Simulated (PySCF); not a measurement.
Gas-phase reaction: 3 SiCl + Si2H6 ⇌ 3 SiH2Cl + 2 Si

Method: PySCF energies plus ideal-gas RRHO corrections (1 bar). † marks an energy on the PBE0/def2-TZVP geometry and frequencies. MP2 and CCSD(T) freeze the core. Open shells (unrestricted): SiCl (multiplicity 2), SiH2Cl (multiplicity 2), Si (multiplicity 3); the rest are closed-shell singlets. Spin-orbit splitting is ignored; it lowers the true energy and changes the entropy of SiCl, Si. SiH2Cl: computed as isolated molecules; such fragments, hydroxides, amides, oligomers or adducts are transient or little studied in the gas. MP2 isn't extrapolated to the basis-set limit. CCSD(T) isn't extrapolated to the basis-set limit.

MP2/def2-SVP† gives ΔH°(298 K) = 399 kJ.

Task: What do r2SCAN/def2-TZVP†, CCSD(T)/def2-SVP†, CCSD(T)/def2-TZVPP† give?

Result: r2SCAN/def2-TZVP†: 432 kJ; CCSD(T)/def2-SVP†: 423 kJ; CCSD(T)/def2-TZVPP†: 448 kJ. For scale, ΔH°(298 K) is 399 kJ at this level, 493 kJ at ωB97M-V/def2-TZVP†, and runs from 274 to 535 kJ over the 19 levels computed.
